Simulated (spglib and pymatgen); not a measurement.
## Ho$_{4}$In(NiGe$_{2}$)$_{2}$: a form to analyse

```cif
data_Ge8Ho8In2Ni4
_chemical_formula_sum 'Ho8 In2 Ni4 Ge8'
_space_group_name_H-M_alt 'C2/m'
_space_group_IT_number 12
_space_group_name_Hall '-C 2y'
_cell_length_a 15.36622
_cell_length_b 4.20029
_cell_length_c 6.98337
_cell_angle_alpha 90.000
_cell_angle_beta 108.663
_cell_angle_gamma 90.000
loop_
_atom_site_label
_atom_site_type_symbol
_atom_site_symmetry_multiplicity
_atom_site_Wyckoff_symbol
_atom_site_fract_x
_atom_site_fract_y
_atom_site_fract_z
_atom_site_occupancy
Ho1 Ho 4 i 0.34460 0.00000 0.06210 1
Ho2 Ho 4 i 0.09288 0.50000 0.39212 1
In1 In 2 a 0.00000 0.00000 0.00000 1
Ni1 Ni 4 i 0.21616 0.00000 0.64590 1
Ge1 Ge 4 i 0.06497 0.00000 0.66208 1
Ge2 Ge 4 i 0.20465 0.00000 0.27329 1
```

### Question
Compute the powder pattern for Ag Kα radiation (λ = 0.560885 Å).

### Answer
Simulated powder pattern, Ag Kα, λ = 0.560885 Å (kinematic, ideal powder, no thermal factors, no anomalous dispersion; the 30 strongest lines at most, above 1 %, up to 2θ = 30°):

| 2θ (°) | d (Å) | I/Imax (%) | hkl |
|---|---|---|---|
| 10.13 | 3.176 | 27 | (310) |
| 11.91 | 2.703 | 22 | (202) |
| 12.02 | 2.677 | 15 | (-1 1 2) |
| 12.13 | 2.654 | 71 | (311) |
| 12.50 | 2.576 | 100 | (-3 1 2) |
| 12.59 | 2.558 | 27 | (-6 0 1) |
| 13.05 | 2.467 | 35 | (-5 1 1) |
| 13.12 | 2.454 | 53 | (112) |
| 13.46 | 2.393 | 35 | (510) |
| 13.72 | 2.347 | 23 | (-6 0 2) |
| 14.46 | 2.229 | 15 | (-4 0 3) |
| 14.61 | 2.205 | 23 | (003) |
| 15.35 | 2.100 | 55 | (020) |
| 15.55 | 2.074 | 21 | (601) |
| 19.47 | 1.658 | 12 | (222) |
| 19.90 | 1.623 | 16 | (-6 2 1) |
| 20.44 | 1.580 | 13 | (-1 1 4) |
| 20.48 | 1.577 | 17 | (-9 1 1) |
| 20.62 | 1.567 | 9.3 | (-5 1 4) |
| 20.64 | 1.565 | 15 | (-6 2 2) |
| 21.15 | 1.528 | 13 | (-4 2 3)+(-10 0 1) |
| 21.25 | 1.521 | 16 | (023) |
| 21.91 | 1.476 | 16 | (621) |
| 22.05 | 1.466 | 14 | (-9 1 3) |
| 22.41 | 1.444 | 15 | (513) |
| 24.99 | 1.296 | 9.4 | (331) |
| 25.18 | 1.287 | 14 | (-3 3 2) |
| 25.50 | 1.270 | 8.0 | (132) |
| 25.65 | 1.263 | 8.4 | (-7 1 5) |
| 26.46 | 1.226 | 8.3 | (115) |

Coordinates from mp-13510 of the Materials Project (computed, not measured). (spglib and pymatgen; tolerance 0.01 Å.)
